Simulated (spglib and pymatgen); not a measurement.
Data:

```xyz
13
Lattice="10.5224 -1.8981 0.0000 10.5224 1.8981 0.0000 -6.5590 0.0000 9.7771" Properties=species:S:1:pos:R:3 pbc="T T T"
Tb    15.4711     0.0000     4.2773
Tb    -0.9853     0.0000     5.4998
Tb    11.9904     0.0000     3.4857
Tb     2.4954     0.0000     6.2914
Tb     3.7992     0.0000     1.5328
Tb    10.6866     0.0000     8.2444
Br     7.2429     0.0000     4.8886
Br    15.1636     0.0000     7.1098
Br    -0.6778     0.0000     2.6673
Br    16.5691     0.0000     1.5000
Br    -2.0833     0.0000     8.2771
Br    12.3734     0.0000     0.5605
Br     2.1124     0.0000     9.2166
```

**Question.** What is the symmetry of this crystal? Give space group, standard cell and sites.

**Answer.** Monoclinic, point group 2/m, Pearson symbol mS26; the primitive cell holds 13 atoms. Sites, in one of the equivalent choices of origin:

Space group C2/m (No. 12); a = 21.045 Å, b = 3.796 Å, c = 11.773 Å, α = γ = 90.00°, β = 123.86°

| atom | site | symmetry | x | y | z |
|---|---|---|---|---|---|
| Tb | 4i | m | 0.1285 | 0.0000 | 0.5625 |
| Tb | 4i | m | 0.3191 | 0.0000 | 0.6435 |
| Tb | 4i | m | 0.2294 | 0.0000 | 0.1568 |
| Br | 2d | 2/m | 0.0000 | 0.5000 | 0.5000 |
| Br | 4i | m | 0.0528 | 0.0000 | 0.2728 |
| Br | 4i | m | 0.3351 | 0.5000 | 0.1534 |
| Br | 4i | m | 0.1058 | 0.5000 | 0.0573 |

The structure is the DFT-relaxed one (GGA, GGA+U or r2SCAN) of Materials Project entry mp-30985. Analysis: spglib and pymatgen, 0.01 Å.
